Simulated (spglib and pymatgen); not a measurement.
Simulated powder pattern, Cu Kα, λ = 1.54184 Å (kinematic, ideal powder, no thermal factors, no anomalous dispersion; the 14 strongest lines at most, above 1 %, up to 2θ = 90°):

```
2θ (°)  I/Imax (%)
------  ----------
29.85          100
31.61           19
33.18           28
37.41           18
37.52           22
45.32           35
50.59          6.2
51.84           31
55.21           35
60.16          9.2
66.02           11
70.24          9.2
74.11          7.4
88.61           13
```

Task: Pick the candidate that matches the pattern.
(A) GdZnPO, R-3m, hexagonal axes (No. 166), a = b = 3.9355 Å, c = 30.6525 Å, α = β = 90.00°, γ = 120.00°
(B) GdZnAsO, P4/nmm, origin choice 1 (No. 129), a = b = 4.0023 Å, c = 9.0211 Å, α = β = γ = 90.00°
(C) NdZnAsO, P4/nmm, origin choice 1 (No. 129), a = b = 4.0363 Å, c = 9.0328 Å, α = β = γ = 90.00°
(D) Zn2Cu(AsO4)2, P-1 (No. 2), a = 5.1578 Å, b = 5.4175 Å, c = 6.8570 Å, α = 69.89°, β = 87.30°, γ = 67.69°

Result: B, GdZnAsO, P4/nmm, origin choice 1 (No. 129), a = b = 4.0023 Å, c = 9.0211 Å, α = β = γ = 90.00°

Other candidates: NdZnAsO, DFT-relaxed, Materials Project mp-7061; Zn2Cu(AsO4)2, DFT-relaxed, Materials Project mp-6278; GdZnPO, DFT-relaxed, Materials Project mp-545506.

Structure: Materials Project mp-1078542, relaxed with DFT. (spglib and pymatgen; tolerance 0.01 Å.)
